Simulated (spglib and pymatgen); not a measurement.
Space group Fm-3m (No. 225); a = b = c = 7.2296 Å, α = β = γ = 90.00°

```
atom  site  symmetry       x       y       z
----  ----  --------  ------  ------  ------
Ca      8c      -43m  0.2500  0.2500  0.2500
H      24e      4m.m  0.0000  0.0000  0.2372
Os      4a      m-3m  0.0000  0.0000  0.0000
```

Which reflections appear in the electron diffraction pattern down [100]?

one of each Friedel pair, out to 0.87 1/Å (kinematic intensities, thin crystal, no double diffraction; above 0.5 % of the strongest):

| hkl | g (1/Å) | d (Å) | I (%) |
|---|---|---|---|
| 022 | 0.391 | 2.556 | 100 |
| 0 2 -2 | 0.391 | 2.556 | 100 |
| 040 | 0.553 | 1.807 | 74 |
| 004 | 0.553 | 1.807 | 74 |
| 042 | 0.619 | 1.617 | 0.6 |
| 0 4 -2 | 0.619 | 1.617 | 0.6 |
| 024 | 0.619 | 1.617 | 0.6 |
| 0 2 -4 | 0.619 | 1.617 | 0.6 |
| 044 | 0.782 | 1.278 | 34 |
| 0 4 -4 | 0.782 | 1.278 | 34 |
| 060 | 0.830 | 1.205 | 0.5 |
| 006 | 0.830 | 1.205 | 0.5 |
| 062 | 0.875 | 1.143 | 20 |
| 0 6 -2 | 0.875 | 1.143 | 20 |
| 026 | 0.875 | 1.143 | 20 |
| 0 2 -6 | 0.875 | 1.143 | 20 |

Structure: Materials Project mp-1207196, relaxed with DFT. By spglib and pymatgen, symprec 0.01 Å.
